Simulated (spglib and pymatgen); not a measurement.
Total pair distribution g(r) of the ideal crystal, all pairs weighted alike, broadened by a Gaussian of σ = 0.08 Å:

```
r (Å) | g(r)
      1.5 |  0.00
      1.6 |  0.01
      1.7 | ### 0.18
      1.8 | ################## 1.07
      1.9 | ######################### 1.51
      2.0 | ########### 0.69
      2.1 | ########### 0.65
      2.2 | #################### 1.20
      2.3 | ############################ 1.71
      2.4 | ###################### 1.38
      2.5 | ############ 0.76
      2.6 | ######################## 1.46
      2.7 | ############################ 1.74
      2.8 | ################### 1.16
      2.9 | ################ 0.97
      3.0 | ###### 0.37
      3.1 | ####### 0.45
      3.2 | ############## 0.84
      3.3 | ############## 0.85
      3.4 | ############# 0.82
      3.5 | ############## 0.83
      3.6 | #################### 1.20
      3.7 | ############################# 1.78
      3.8 | ############################## 1.84
      3.9 | ################## 1.07
      4.0 | ############ 0.73
      4.1 | ############## 0.87
      4.2 | ############## 0.87
      4.3 | ############## 0.85
      4.4 | ############ 0.72
      4.5 | ############### 0.89
      4.6 | ############### 0.93
      4.7 | ############## 0.85
      4.8 | ########### 0.68
      4.9 | ############### 0.92
      5.0 | ################### 1.17
      5.1 | ################## 1.12
      5.2 | ################### 1.18
      5.3 | ################## 1.10
      5.4 | #################### 1.21
      5.5 | ######################## 1.45
      5.6 | ################## 1.11
      5.7 | ################# 1.06
      5.8 | ################## 1.10
      5.9 | ############### 0.93
      6.0 | ################ 0.99
```

Question: Which structure gives this pair distribution?
A. Na3TiF8, Cmcm (No. 63), a = 7.1158 Å, b = 13.6704 Å, c = 6.4851 Å, α = β = γ = 90.00°
B. Na3TiF6, P2₁/c (No. 14), a = 5.5009 Å, b = 5.6862 Å, c = 9.5861 Å, α = γ = 90.00°, β = 123.93°
C. TiOF, P4/mmm (No. 123), a = b = 2.8625 Å, c = 3.9352 Å, α = β = γ = 90.00°
D. Na3Ti6O13, C2/m (No. 12), a = 14.9625 Å, b = 3.7781 Å, c = 9.5208 Å, α = γ = 90.00°, β = 100.91°

Answer: A, Na3TiF8, Cmcm (No. 63), a = 7.1158 Å, b = 13.6704 Å, c = 6.4851 Å, α = β = γ = 90.00°

Other candidates: Na3TiF6, DFT-relaxed, Materials Project mp-1210257; Na3Ti6O13, DFT-relaxed, Materials Project mp-1190392; TiOF, DFT-relaxed, Materials Project mp-753657.

Structure: Materials Project mp-732175, relaxed with DFT. By spglib and pymatgen, symprec 0.01 Å.
